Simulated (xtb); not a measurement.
HfOCl₂, SMILES [O]=[Hf]([Cl])[Cl], multiplicity 1. All values are semi-empirical tight-binding results from xtb (GFN2-xTB unless named), good for trends rather than for accurate numbers. The structure is a stationary point at GFN2-xTB. The multiplicity is an assumed one; other spin states were not compared.

Optimised geometry:

```xyz
4

Hf    -0.0193    -0.0852     0.0000
O      0.0497    -1.8161     0.0000
Cl     0.0292     0.6078    -2.1440
Cl     0.0292     0.6078     2.1440
```

A frequency run showed that this geometry is not a minimum.

For metal compounds this method's bond lengths and energies can be far off.

Estimate the properties. (An estimate is asked for; the answer gives what the named calculation found.)


```yaml
point_group_as_xtb_finds_it: Cs
orbital_gap: 2.58 eV
```

Give the atomic charges and the Wiberg bond orders between heavy atoms. (An estimate is asked for; the answer gives what the named calculation found.)

charges (e) Hf1 0.93, O2 -0.49, Cl3 -0.22, Cl4 -0.22. Bond orders Hf1–O2 2.11, Hf1–Cl3 1.06, Hf1–Cl4 1.06.
